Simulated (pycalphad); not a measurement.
An equivalent pycalphad script:

```python
from pycalphad import Database, equilibrium, calculate, variables as v
import numpy as np
db = Database('COST507.tdb')
comps = ['AL', 'SN', 'ZN', 'VA']
phases = ['BCT_A5', 'FCC_A1', 'HCP_ZN', 'LIQUID']
eq = equilibrium(db, comps, phases, {v.X('SN'): 0.0055, v.X('ZN'): 0.0058, v.T: np.arange(1100, 349, -25), v.P: 101325, v.N: 1}, output=['HM', 'SM'])
```

All values are pycalphad results on the COST 507 light-alloy database (1999) (1 atm), not direct measurements. The database dates from 1999; later assessments differ in places, in temperatures and in the compounds included. Phase fractions are per mole of atoms.

Results at three of the temperatures:

```
T = 925.00 K, P = 101325 Pa, N = 1 mol of atoms
G = -37900 J/mol, H = 24520 J/mol, S = 67.48 J/(mol K)  (SER reference)
chemical potentials (J/mol): Al -37367, Sn -86262, Zn -82946
phase             fraction      x(Al)      x(Sn)      x(Zn)
LIQUID              0.6081     0.9836     0.0088     0.0076
FCC_A1              0.3919     0.9966   0.000311     0.0030
```

```
T = 750.00 K, P = 101325 Pa, N = 1 mol of atoms
G = -27814 J/mol, H = 12497 J/mol, S = 53.75 J/(mol K)  (SER reference)
chemical potentials (J/mol): Al -27514, Sn -49944, Zn -57959
phase             fraction      x(Al)      x(Sn)      x(Zn)
FCC_A1              0.9941     0.9932     0.0010     0.0057
LIQUID              0.0059     0.2237     0.7575     0.0188
```

```
T = 425.00 K, P = 101325 Pa, N = 1 mol of atoms
G = -12760 J/mol, H = 3286 J/mol, S = 37.76 J/(mol K)  (SER reference)
chemical potentials (J/mol): Al -12641, Sn -22425, Zn -23867
phase             fraction      x(Al)      x(Sn)      x(Zn)
FCC_A1              0.9945     0.9942   4.45e-06     0.0058
BCT_A5              0.0055     0.0034     0.9957   0.000924
```

Changes of the phase set, refined by bisection:

```csv
T (K),phases above,phases below
927.7,LIQUID,FCC_A1 + LIQUID
498.3,FCC_A1 + LIQUID,BCT_A5 + FCC_A1 + LIQUID
498.2,BCT_A5 + FCC_A1 + LIQUID,BCT_A5 + FCC_A1
```

FCC_A1 is fcc; BCT_A5 is bct (Sn).
